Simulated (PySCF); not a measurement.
AlH₂, SMILES [AlH2], multiplicity 2.

The structure is a stationary point at ωB97X-D3(BJ)/def2-TZVPD. The spin state was assumed, not searched. The isomer is the one that the SMILES or the coordinates give; other isomers of the formula were not compared.

Method: TDA-CAM-B3LYP/def2-TZVPD (PySCF).

Vertical excitations. 

Problem. List the lowest excited states. (Estimate from the structure and the level; the computed values follow.)

Solution. 
| state | energy (eV) | λ (nm) | f | main pairs |
|---|---|---|---|---|
| root 1 | 1.85 | 670 | 0.019 | α HOMO→LUMO 99 % |
| root 2 | 4.43 | 280 | 0.004 | β HOMO→LUMO 93 % |
| root 3 | 4.79 | 259 | 0.000 | α HOMO−1→LUMO 37 %, β HOMO→LUMO+1 60 % |
| root 4 | 4.87 | 255 | 0.090 | α HOMO→LUMO+1 77 %, α HOMO→LUMO+3 19 % |
| root 5 | 5.10 | 243 | 0.166 | α HOMO→LUMO+2 92 % |
| root 6 | 5.21 | 238 | 0.019 | α HOMO→LUMO+3 75 %, α HOMO→LUMO+1 21 % |
| root 7 | 5.29 | 234 | 0.000 | α HOMO−1→LUMO 60 %, β HOMO→LUMO+1 38 % |
| root 8 | 6.14 | 202 | 0.100 | α HOMO→LUMO+4 88 %, β HOMO−1→LUMO 6 % |
| root 9 | 6.16 | 201 | 0.000 | α HOMO→LUMO+5 95 % |
| root 10 | 6.19 | 200 | 0.101 | α HOMO→LUMO+6 93 % |
Unrestricted roots are not spin-pure.
